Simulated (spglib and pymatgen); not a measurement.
Simulated powder pattern, Fe Kα, λ = 1.93735 Å (kinematic, ideal powder, no thermal factors, no anomalous dispersion; the 14 strongest lines at most, above 1 %, up to 2θ = 90°):

```
2θ (°)  I/Imax (%)
------  ----------
26.50           11
37.82           44
42.49          6.5
46.77          100
50.78           10
54.56           64
58.18          4.9
61.65           10
65.02          7.6
68.30           13
80.81           39
83.85          1.9
86.87          7.0
89.88          1.5
```

Question: Pick the candidate that matches the pattern.
A. Dy4Ga12Pd, Im-3m (No. 229), a = b = c = 8.5499 Å, α = β = γ = 90.00°
B. Lu5(In2Pd)2, Pbam (No. 55), a = 8.0466 Å, b = 18.0211 Å, c = 3.5559 Å, α = β = γ = 90.00°
C. Lu4Ga12Pd, Im-3m (No. 229), a = b = c = 8.4536 Å, α = β = γ = 90.00°

Answer: C, Lu4Ga12Pd, Im-3m (No. 229), a = b = c = 8.4536 Å, α = β = γ = 90.00°

Other candidates: Lu5(In2Pd)2, DFT-relaxed, Materials Project mp-1192497; Dy4Ga12Pd, DFT-relaxed, Materials Project mp-1188432.

The structure is the DFT-relaxed one (GGA, GGA+U or r2SCAN) of Materials Project entry mp-1190231. Worked out with spglib and pymatgen to 0.01 Å.
